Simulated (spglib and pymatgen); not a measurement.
```cif
data_Hg6Tm2
_chemical_formula_sum 'Tm2 Hg6'
_space_group_name_H-M_alt 'P63/mmc'
_space_group_IT_number 194
_space_group_name_Hall '-P 6c 2c'
_cell_length_a 6.54724
_cell_length_b 6.54724
_cell_length_c 4.92322
_cell_angle_alpha 90.000
_cell_angle_beta 90.000
_cell_angle_gamma 120.000
loop_
_atom_site_label
_atom_site_type_symbol
_atom_site_symmetry_multiplicity
_atom_site_Wyckoff_symbol
_atom_site_fract_x
_atom_site_fract_y
_atom_site_fract_z
_atom_site_occupancy
Tm1 Tm 2 d 0.66667 0.33333 0.25000 1
Hg1 Hg 6 h 0.16703 0.33406 0.25000 1
```

How many optical modes are there at Γ, of which symmetry, and which show in IR and Raman spectra?

Point group 6/mmm, 8 atoms in the primitive cell, 24 modes. Γ = A1g + A2g + 2B1g + E1g + 3E2g + 2A2u + B1u + B2u + 3E1u + E2u. Acoustic: A2u + E1u. IR active: A2u + 2E1u. Raman active: A1g + E1g + 3E2g. Silent: A2g + 2B1g + B1u + B2u + E2u. (Labels as in phonopy's character tables, standard setting.)

The structure is the DFT-relaxed one (GGA, GGA+U or r2SCAN) of Materials Project entry mp-865327. Analysis: spglib and pymatgen, 0.01 Å.
